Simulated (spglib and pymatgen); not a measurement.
Input:

```
LuAlPt
1.0
    6.73263     0.00000     0.00000
    0.00000     4.33757     0.00000
    0.00000     0.00000     7.66907
Lu Al Pt
4 4 4
Cartesian
  0.19255   1.08439   2.44896
  6.54008   3.25318   5.22011
  3.17376   3.25318   6.28350
  3.55887   1.08439   1.38557
  0.96681   1.08439   7.19006
  5.76582   3.25318   0.47901
  2.39951   3.25318   3.35552
  4.33312   1.08439   4.31355
  1.80064   1.08439   4.74547
  4.93199   3.25318   2.92360
  1.56567   3.25318   0.91093
  5.16696   1.08439   6.75814
```

What is the symmetry of this crystal? Give space group, standard cell and sites.

Orthorhombic, point group mmm, Pearson symbol oP12; the primitive cell holds 12 atoms. Sites, in one of the equivalent choices of origin:

Space group Pnma (No. 62); a = 6.733 Å, b = 4.338 Å, c = 7.669 Å, α = 90.00°, β = 90.00°, γ = 90.00°

```
atom  site  symmetry       x       y       z
----  ----  --------  ------  ------  ------
Lu      4c       .m.  0.0286  0.2500  0.3193
Al      4c       .m.  0.1436  0.2500  0.9375
Pt      4c       .m.  0.2326  0.7500  0.1188
```

The structure is the DFT-relaxed one (GGA, GGA+U or r2SCAN) of Materials Project entry mp-1102691. By spglib and pymatgen, symprec 0.01 Å.
